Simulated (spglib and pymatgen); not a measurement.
Space group P-62m (No. 189); a = 7.584 Å, b = 7.584 Å, c = 3.795 Å, α = 90.00°, β = 90.00°, γ = 120.00°

```csv
atom,site,symmetry,x,y,z
Tb,3g,m2m,0.5931,0.5931,0.5000
Sn,3f,m2m,0.2622,0.2622,0.0000
Rh,2c,-6..,0.3333,0.6667,0.0000
Rh,1b,-62m,0.0000,0.0000,0.5000
```

Which lines does a powder of this crystal give with neutron radiation (λ = 1.5401 Å)?

Simulated powder pattern, neutron, λ = 1.5401 Å (kinematic, ideal powder, no thermal factors, coherent scattering alone; the 30 strongest lines at most, above 1 %, up to 2θ = 90°):

| 2θ (°) | d (Å) | I/Imax (%) | hkl |
|---|---|---|---|
| 33.37 | 2.682 | 100 | (1 1 -2 1) |
| 36.13 | 2.483 | 95 | (2 0 -2 1) |
| 36.14 | 2.482 | 50 | (2 1 -3 0) |
| 41.19 | 2.189 | 53 | (3 0 -3 0) |
| 43.52 | 2.077 | 33 | (2 1 -3 1) |
| 47.89 | 1.897 | 34 | (0002) |
| 50.02 | 1.822 | 19 | (3 1 -4 0) |
| 54.00 | 1.696 | 7.3 | (2 2 -4 1) |
| 55.93 | 1.642 | 23 | (3 1 -4 1) |
| 61.44 | 1.507 | 41 | (2 1 -3 2) |
| 61.47 | 1.507 | 6.3 | (3 2 -5 0) |
| 64.97 | 1.434 | 51 | (3 0 -3 2) |
| 65.00 | 1.433 | 11 | (4 1 -5 0) |
| 66.72 | 1.400 | 80 | (3 2 -5 1) |
| 70.08 | 1.341 | 5.5 | (2 2 -4 2) |
| 70.11 | 1.341 | 12 | (4 1 -5 1) |
| 71.75 | 1.314 | 23 | (3 1 -4 2) |
| 71.78 | 1.314 | 8.9 | (5 0 -5 0) |
| 75.07 | 1.264 | 8.7 | (3 3 -6 0) |
| 76.66 | 1.242 | 7.0 | (4 0 -4 2) |
| 76.68 | 1.241 | 31 | (5 0 -5 1) |
| 76.69 | 1.241 | 17 | (4 2 -6 0) |
| 79.84 | 1.200 | 25 | (1 1 -2 3) |
| 81.44 | 1.180 | 27 | (2 0 -2 3) |
| 81.48 | 1.180 | 8.7 | (3 2 -5 2) |
| 81.50 | 1.180 | 11 | (4 2 -6 1) |
| 81.51 | 1.180 | 9.6 | (5 1 -6 0) |
| 84.65 | 1.144 | 17 | (4 1 -5 2) |
| 86.19 | 1.127 | 12 | (2 1 -3 3) |
| 86.25 | 1.126 | 28 | (5 1 -6 1) |

The structure is the DFT-relaxed one (GGA, GGA+U or r2SCAN) of Materials Project entry mp-1084759. By spglib and pymatgen, symprec 0.01 Å.
